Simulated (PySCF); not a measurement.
Gas-phase reaction: 2 BCl2OH + 2 BO → 2 BCl2 + B2O3 + H2O

Energies from PySCF (xtb for GFN2), thermal terms from the rigid-rotor harmonic-oscillator model, ideal gas at 1 bar. † marks an energy on the PBE0/def2-TZVP geometry and frequencies; other levels use their own. CCSD(T) freezes the core. Open shells (unrestricted): BO (multiplicity 2), BCl2 (multiplicity 2); the rest are closed-shell singlets. GFN2 has no spin-polarisation term. BCl2OH: computed as isolated molecules; such fragments, hydroxides, amides, oligomers or adducts are transient or little studied in the gas. CCSD(T) isn't extrapolated to the basis-set limit; its ΔH°(298 K) is 89.5 kJ in def2-SVP and 72.8 kJ in def2-TZVPP. The harmonic model lacks anharmonicity and excited electronic states, which grow with temperature; levels with a mode under 35 cm⁻¹ are left out. Internal rotation in BCl2OH is treated as a harmonic vibration of one conformer, which makes the entropy rough. Soft modes under 120 cm⁻¹ make the harmonic entropy rough for B2O3. Warning, point group unlike the PBE0 one: B2O3 (GFN2-xTB, PBE/def2-SVP).

```json
[
 {"level": "CCSD(T)/def2-TZVPP†", "ΔE electronic, kJ": "77", "ΔH°(298 K), kJ": "73", "ΔS°(298 K), J/K": "16", "ΔG°(600 K), kJ": "63"},
 {"level": "GFN2-xTB", "ΔE electronic, kJ": "-49", "ΔH°(298 K), kJ": "-50", "ΔS°(298 K), J/K": "11", "ΔG°(600 K), kJ": "-57"},
 {"level": "PBE/def2-SVP", "ΔE electronic, kJ": "70", "ΔH°(298 K), kJ": "67", "ΔS°(298 K), J/K": "20", "ΔG°(600 K), kJ": "55"},
 {"level": "PBE0/def2-TZVP", "ΔE electronic, kJ": "50", "ΔH°(298 K), kJ": "46", "ΔS°(298 K), J/K": "16", "ΔG°(600 K), kJ": "36"},
 {"level": "LDA/def2-TZVP†", "ΔE electronic, kJ": "54", "ΔH°(298 K), kJ": "49", "ΔS°(298 K), J/K": "16", "ΔG°(600 K), kJ": "40"}
]
```
ΔH° is lowest at GFN2-xTB and highest at CCSD(T)/def2-TZVPP†. No reference value is set beside these.
